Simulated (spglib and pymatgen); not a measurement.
## AlNi₄Ge structure problem

AlNi$_{4}$Ge: orthorhombic, a = 3.7677 Å, b = 7.2774 Å, c = 4.9551 Å, α = 90.00°, β = 90.00°, γ = 90.00°.

### Question
Compute d for (311) and (0 2 -1) and their interplanar angle.

### Answer
d(311) = 1.201 Å, d(0 2 -1) = 2.933 Å, angle between normals 90.6°; both lie in the zone [-1 1 2].

### Question
Compute d for (-1 2 -1) and (-1 2 1) and their interplanar angle.

### Answer
d(-1 2 -1) = 2.314 Å, d(-1 2 1) = 2.314 Å, angle between normals 55.7°; both lie in the zone [210].

### Question
Give the spacings of the planes (010) and (-1 -1 3) and the angle between them.

### Answer
d(010) = 7.277 Å, d(-1 -1 3) = 1.481 Å, angle between normals 101.7°; both lie in the zone [301].

Structure: Materials Project mp-1228880, relaxed with DFT. By spglib and pymatgen, symprec 0.01 Å.
